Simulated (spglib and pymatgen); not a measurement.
Space group C2/c (No. 15); a = 10.8143 Å, b = 10.8309 Å, c = 15.7477 Å, α = 90.00°, β = 100.00°, γ = 90.00°

```csv
atom,site,symmetry,x,y,z
Al,8f,1,0.1451,0.4355,0.3394
Al,8f,1,0.1014,0.1895,0.1622
Tl,8f,1,0.2837,0.0613,0.3815
Tl,8f,1,0.4620,0.3117,0.1108
Se,8f,1,0.0442,0.3125,0.4332
Se,8f,1,0.2564,0.3117,0.2519
Se,4e,2,0.0000,0.5676,0.2500
Se,4e,2,0.0000,0.0562,0.2500
Se,8f,1,0.2066,0.0648,0.0712
```

Primitive lattice vectors (Å):
```
 5.4071  -5.4154   0.0000
 5.4071   5.4154   0.0000
-2.7339   0.0000  15.5085
```

Q: Compute the reciprocal basis b1, b2, b3 (a_i·b_j = 2π δ_ij).

A: rows in 1/Å:
```
 0.5810  -0.5801   0.1024
 0.5810   0.5801   0.1024
 0.0000   0.0000   0.4051
```

Zone volume 0.2731 Å⁻³.

Q: Reduce the Γ-centred 3×3×2 Monkhorst–Pack mesh by symmetry and time reversal: how many points are left?

A: 8 of 18.

Coordinates from mp-863762 of the Materials Project (computed, not measured). Analysis: spglib and pymatgen, 0.01 Å.
